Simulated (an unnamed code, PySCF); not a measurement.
C3H12AlN, charge -1, doublet, at the geometry of the source list (a state made from the parent by changing its charge; the spin is typed, not shown lowest) (in this run its highest filled SCF level lies above zero, so its values depend strongly on the basis, on diffuse functions most of all). Base run: PBE/STO-3G run with PySCF.

Here is a job for PySCF.
```python
from pyscf import gto, scf, dft

mol = gto.M(
    atom='''
Al   -0.229700    0.109300    0.188700
C     0.076400    2.074600   -0.102500
H     0.914200    2.335100   -0.760400
H     0.269900    2.595800    0.839800
H    -0.800500    2.566400   -0.534000
C     0.417600   -0.702800    1.909000
H     0.880600    0.034700    2.573300
H     1.149900   -1.513100    1.806900
H    -0.413100   -1.129900    2.479800
C    -1.798100   -0.750400   -0.727100
H    -2.551000   -0.009500   -1.012800
H    -2.316600   -1.458000   -0.073300
H    -1.570600   -1.307500   -1.643700
N     1.302600   -0.620800   -1.077900
H     1.401300   -1.626100   -0.968700
H     2.188600   -0.179200   -0.848900
H     1.078500   -0.418600   -2.048200
''',
    basis='sto-3g',
    charge=-1,
    spin=1,
    verbose=4,
)

mf = dft.UKS(mol)
mf.xc = 'pbe'
mf.kernel()
```

The same geometry, method and basis name were run in the unnamed code and PySCF, at each program's defaults and at the settings that a row names. The base is PySCF at its defaults. Differences at the defaults can come from grids, fitting, cores and function types together.

```csv
code and settings,ΔE vs base (mEh),basis functions,E (Eh),SCF cycles
"PySCF, defaults (exact integrals, its default grid, spherical functions)",0.000,41,-412.95395,16
"unnamed code, defaults (factorised integrals, its default grid, spherical functions)",-0.004,41,-412.95395,-
"PySCF, density fitting with def2-universal-jkfit",-2.049,41,-412.95600,16
"PySCF, fine grid",-0.003,41,-412.95395,16
"unnamed code, high accuracy",-0.003,41,-412.95395,-
```

Open shells are given as the SCF converged; they aren't shown to be the lowest states, and a large step between rows can be another state.
